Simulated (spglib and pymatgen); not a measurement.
# TiS: one structure

Consider the following.

```yaml
crystal:
  lattice:
    - [3.26717, 0.00000, 0.00000]
    - [-1.63358, 2.82945, 0.00000]
    - [0.00000, 0.00000, 3.21706]
  atoms:
    - { symbol: Ti, position: [0.66667, 0.33333, 0.00000] }
    - { symbol: S, position: [0.00000, 0.00000, 0.50000] }
```

Reduce this cell to its standard setting and name the space group.

Hexagonal, point group -6m2, Pearson symbol hP2; the primitive cell holds 2 atoms. Sites, in one of the equivalent choices of origin:

Space group P-6m2 (No. 187); a = 3.267 Å, b = 3.267 Å, c = 3.217 Å, α = 90.00°, β = 90.00°, γ = 120.00°

```json
[
 {"atom": "Ti", "site": "1e", "symmetry": "-6m2", "x": "0.6667", "y": "0.3333", "z": "0.0000"},
 {"atom": "S", "site": "1b", "symmetry": "-6m2", "x": "0.0000", "y": "0.0000", "z": "0.5000"}
]
```

Coordinates from mp-1018028 of the Materials Project (computed, not measured). (spglib and pymatgen; tolerance 0.01 Å.)
